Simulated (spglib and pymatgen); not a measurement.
YbZn2 in Imma

Space group Imma (No. 74); a = 4.5505 Å, b = 7.2384 Å, c = 7.5078 Å, α = β = γ = 90.00°

| atom | site | symmetry | x | y | z |
|---|---|---|---|---|---|
| Yb | 4e | mm2 | 0.0000 | 0.2500 | 0.4505 |
| Zn | 8h | m.. | 0.0000 | 0.5600 | 0.1642 |

In the conventional cell, repeated periodically, the Yb atom at (0.0000, 0.2500, 0.4505) of the first cell is removed; no atom relaxes.

Task: What space group results, and how do the sites split?

Result: Orthorhombic, point group mm2 (order 4, from 8), Pearson symbol oP11. (No energy is implied.) Sites in one of the equivalent settings:

Space group Pmm2 (No. 25); a = 4.5505 Å, b = 7.2384 Å, c = 7.5078 Å, α = 90.00°, β = 90.00°, γ = 90.00°

| atom | site | symmetry | x | y | z |
|---|---|---|---|---|---|
| Yb | 1b | mm2 | 0.0000 | 0.5000 | 0.5495 |
| Zn | 2h | m.. | 0.5000 | 0.1900 | 0.6642 |
| Zn | 2h | m.. | 0.5000 | 0.3100 | 0.3358 |
| Zn | 2g | m.. | 0.0000 | 0.3100 | 0.1642 |
| Zn | 2g | m.. | 0.0000 | 0.1900 | 0.8358 |
| Yb | 1d | mm2 | 0.5000 | 0.5000 | 0.9505 |
| Yb | 1c | mm2 | 0.5000 | 0.0000 | 0.0495 |

The structure is the DFT-relaxed one (GGA, GGA+U or r2SCAN) of Materials Project entry mp-657. (spglib and pymatgen; tolerance 0.01 Å.)
